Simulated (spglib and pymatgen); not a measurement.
CeY2(AlPd)3 in Amm2

Space group Amm2 (No. 38); a = 4.031 Å, b = 12.401 Å, c = 7.289 Å, α = β = γ = 90.00°

```tsv
atom	site	symmetry	x	y	z
Ce	2b	mm2	0.5000	0.5000	0.0812
Y	4e	m..	0.5000	0.2078	0.2085
Al	2a	mm2	0.0000	0.0000	0.2348
Al	4d	m..	0.0000	0.3798	0.3822
Pd	4d	m..	0.0000	0.3349	0.0012
Pd	2b	mm2	0.5000	0.5000	0.5001
```

### Question
What layers does a cut along (001) meet, and what is the surface unit cell?

### Answer
Surface mesh 4.031 Å × 12.401 Å, angle 90.0°, area 49.99 Å². The stacking repeats (up to a lateral shift) every 3.645 Å. Layers (atoms within 0.1 Å grouped), per mesh:

```
layer  height (Å)  atoms  gap to next (Å)
-----  ----------  -----  ---------------
1            0.00    Al2             0.86
2            0.86    Pd3             0.59
3            1.45     Ce             0.93
4            2.38     Y2             0.19
5            2.57     Al             1.07
```

The structure is the DFT-relaxed one (GGA, GGA+U or r2SCAN) of Materials Project entry mp-1226510. (spglib and pymatgen; tolerance 0.01 Å.)
